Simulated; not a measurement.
Gas-phase reaction in SMILES: CC(C)CC[O-] -> CCCCC[O-]
Each molecule is optimised on its own at B3LYP-D3(BJ)/def2-TZVP, one conformer each, not searched for the lowest. Frequencies are from the program.

Wanted: isomerisation energy (0 K, with B3LYP-D3(BJ) harmonic zero-point energies), in kJ/mol. Valence correlation only, unless marked. Spin-orbit coupling is left out. Non-relativistic. Anions need diffuse functions: aug- sets have them; def2-D sets add few; the other sets have none. Basis-set limits of correlation are two-point, X^-3; Hartree-Fock from the larger set. The bracket is a focal-point correction in the basis named.

| level | program | isomerisation energy (kJ/mol) | minus last row |
|---|---|---|---|
| HF/6-31G | unnamed code | -2.6 | -7.7 |
| HF/aug-cc-pVTZ | unnamed code | -3.7 | -8.8 |
| BLYP/def2-TZVPD | unnamed code | 0.4 | -4.7 |
| PBE0/def2-QZVPP | unnamed code | 1.6 | -3.5 |
| BHLYP-D4/def2-TZVPD | unnamed code + dftd4 | 2.9 | -2.2 |
| CAM-B3LYP/def2-TZVPD | unnamed code | 0.8 | -4.3 |
| wB97M-V/def2-TZVPD | unnamed code | 4.6 | -0.5 |
| B2PLYP/def2-TZVPD | unnamed code | 2.3 | -2.8 |
| MP2/aug-cc-pVDZ | unnamed code | 7.9 | 2.8 |
| RI-MP2/aug-cc-pVQZ | unnamed code | 6.7 | 1.6 |
| SCS-MP2/cc-pVQZ | unnamed code | 4.7 | -0.4 |
| CCSD/STO-3G | unnamed code | -0.7 | -5.8 |
| CCSD/cc-pVTZ | unnamed code | 4.2 | -0.9 |
| CCSD(T)/STO-3G | unnamed code | -0.4 | -5.5 |
| RI-MP2/CBS(aug-cc-pVTZ,aug-cc-pVQZ)+[CCSD(T)-MP2]/aug-cc-pVTZ | unnamed code | 5.1 | 0.0 |
